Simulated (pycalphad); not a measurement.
## Effect of Al content in Mg-Al-Cu

All values are pycalphad results on the COST 507 light-alloy database (1999) (1 atm), not direct measurements. The database dates from 1999; later assessments differ in places, in temperatures and in the compounds included. Phase fractions are per mole of atoms. Kinetics are ignored, which matters at the lower temperatures.

Task: One of these alloys has its liquidus at 872 K, its solidus at 754 K, and holds hcp 0.84, CUMG2 0.13, LAVES_C15 0.03 at 375 K. Which?
(A) Mg-1.79Al-5.6Cu (at.%)
(B) Mg-2.38Al-5.6Cu (at.%)
(C) Mg-0.6Al-5.6Cu (at.%)

Result: C, Mg-0.6Al-5.6Cu (at.%). The others: Mg-1.79Al-5.6Cu (at.%), liquidus 867, solidus 754; Mg-2.38Al-5.6Cu (at.%), liquidus 865, solidus 757

Database names, with the compositions (at.%) that they take in these runs: CUMG2: Mg 67 Cu 33; LAVES_C15: Cu 45-47 Mg 33 Al 19-22.
